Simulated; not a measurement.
Related cells compared by their net magnetic moment of the cell.

Cell A: a slab of Ni (fcc, Fm-3m) cut along (111), 16 atoms, hexagonal cell of 4.98 Å (21.5 Å²), symmetry P-3m1 within 0.02 Å, 6.0 Å thick under 16 Å of vacuum, in-plane vectors held at the crystal's; planes from bottom to top: Ni4 × 4; all atoms within 0.5 Å of the crystal's sites, so no reconstruction; spin state with PBE: parallel moments, net moment 10.6 μB a cell, k-point mesh 11×11×1.
```
CELL_PARAMETERS angstrom
      4.97942     0.00000     0.00000
      2.48971     4.31230     0.00000
      0.00000     0.00000    22.09851
ATOMIC_POSITIONS crystal
  Ni 0.00000 0.00000 0.36334
  Ni 0.50000 0.00000 0.36334
  Ni 0.00000 0.50000 0.36334
  Ni 0.50000 0.50000 0.36334
  Ni 0.16667 0.16667 0.45409
  Ni 0.66667 0.16667 0.45409
  Ni 0.16667 0.66667 0.45409
  Ni 0.66667 0.66667 0.45409
  Ni 0.83333 0.33333 0.54591
  Ni 0.33333 0.33333 0.54591
  Ni 0.83333 0.83333 0.54591
  Ni 0.33333 0.83333 0.54591
  Ni 0.00000 0.00000 0.63666
  Ni 0.50000 0.00000 0.63666
  Ni 0.00000 0.50000 0.63666
  Ni 0.50000 0.50000 0.63666
```

Cell B: a slab of Ni (fcc, Fm-3m) cut along (111), 17 atoms, hexagonal cell of 4.98 Å (21.5 Å²), symmetry P3m1 within 0.02 Å, 7.6 Å thick under 16 Å of vacuum, in-plane vectors held at the crystal's; planes from bottom to top: Ni4 × 4 | S, its two faces unlike (dipole correction applied); added, foreign or displaced atoms, above the top plane: S bound to 3 Ni at 2.14 Å; spin state with PBE: parallel moments, net moment 10.1 μB a cell, k-point mesh 11×11×1.
```xyz
17
Lattice="4.9794 0.0000 0.0000 2.4897 4.3123 0.0000 0.0000 0.0000 23.7490" Properties=species:S:1:pos:R:3 pbc="T T T"
Ni     0.0004     0.0002     8.0296
Ni     2.4894     0.0002     8.0296
Ni     1.2449     2.1558     8.0296
Ni     3.7346     2.1562     8.0231
Ni     1.2449     0.7187    10.0395
Ni     3.7346     0.7203    10.0311
Ni     2.4910     2.8741    10.0311
Ni     4.9781     2.8741    10.0311
Ni     4.9774     1.4386    12.0629
Ni     2.4918     1.4386    12.0629
Ni     6.2243     3.5936    12.0586
Ni     3.7346     3.5913    12.0629
Ni    -0.0304    -0.0176    14.1042
Ni     2.5202    -0.0176    14.1041
Ni     1.2449     2.1914    14.1041
Ni     3.7346     2.1562    14.0780
S      1.2449     0.7188    15.6546
```

All numbers come from an electronic-structure code, plane waves with PAW, its PAW set soft_1, cutoff 420 eV, 500 eV for r2SCAN. The structures are at rest with PBE, within the held lattices; other levels are single points on them. Neutral cells; Fermi-Dirac smearing of at most 0.10 eV in the solids, energies taken to zero width. The lattices are those relaxed with PBE, so at other levels the solids can be strained, which adds to the spread. No structure search was made; lower ones may exist. No Hubbard U is applied. Spin states are those reached from the starting moments, not proven ground states. Values are for these cell sizes. A dispersion term ran beside these levels; it doesn't touch the electrons. Collinear spins.

Values (μB):

```
cell    PBE  r2SCAN
----  -----  ------
A     10.60   12.77
B     10.12   12.14
```

With PBE the value of A exceeds that of B by 0.48 μB. With r2SCAN the value of A exceeds that of B by 0.63 μB.
